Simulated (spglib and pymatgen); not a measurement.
Film: SmSbPd, P6₃/mmc (No. 194), a = b = 4.5971 Å, c = 7.8488 Å, α = β = 90.00°, γ = 120.00°.

Substrate: MgO, Fm-3m (No. 225), a = b = c = 4.1940 Å, α = β = γ = 90.00°; face (001).

### Question
Find a small coincidence cell for low-index faces of SmSbPd on MgO (001), and its misfit.

### Answer
This is not unique; one that fits is lattice matching after Zur and McGill, cells up to 250 Å², about 3 % in length and 1 % in angle, strain as put on the film; geometry alone, chemistry at the interface ignored.

```
film face  film meshes  substrate meshes  area (Å²)  side 1 (Å)  side 2 (Å)  angle (°)  strain 1 (%)  strain 2 (%)
---------  -----------  ----------------  ---------  ----------  ----------  ---------  ------------  ------------
(001)               12                25      219.9        9.38       23.91       78.7          +2.0          -1.7
(100)                6                24      211.1       11.86       18.04       80.5          -1.9          -0.8
(110)             none                 –          –           –           –          –             –             –
(101)             none                 –          –           –           –          –             –             –
```

MgO: The structure is the DFT-relaxed one (GGA, GGA+U or r2SCAN) of Materials Project entry mp-1265.

The structure is the DFT-relaxed one (GGA, GGA+U or r2SCAN) of Materials Project entry mp-1019103. (spglib and pymatgen; tolerance 0.01 Å.)
